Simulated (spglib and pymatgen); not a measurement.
YbNi₄Au structure problem

Space group F-43m (No. 216); a = 6.8924 Å, b = 6.8924 Å, c = 6.8924 Å, α = 90.00°, β = 90.00°, γ = 90.00°

| atom | site | symmetry | x | y | z |
|---|---|---|---|---|---|
| Yb | 4d | -43m | 0.7500 | 0.7500 | 0.7500 |
| Ni | 16e | .3m | 0.3750 | 0.3750 | 0.3750 |
| Au | 4a | -43m | 0.0000 | 0.0000 | 0.0000 |

### Question
Which lines does a powder of this crystal give with Mo Kα radiation (λ = 0.71073 Å)?

### Answer
Simulated powder pattern, Mo Kα, λ = 0.71073 Å (kinematic, ideal powder, no thermal factors, no anomalous dispersion; the 30 strongest lines at most, above 1 %, up to 2θ = 45°):

```tsv
2θ (°)	I/Imax (%)	hkl
10.25	18	(111)
16.77	69	(220)
19.69	100	(311)
20.58	13	(222)
23.80	1.4	(400)
25.98	6.0	(331)
29.26	29	(422)
31.08	35	(511)+(333)
33.92	25	(440)
35.52	5.2	(531)
38.06	13	(620)
39.52	12	(533)
40.00	4.0	(622)
43.21	3.0	(551)+(711)
```

Structure: Materials Project mp-1024977, relaxed with DFT. Worked out with spglib and pymatgen to 0.01 Å.
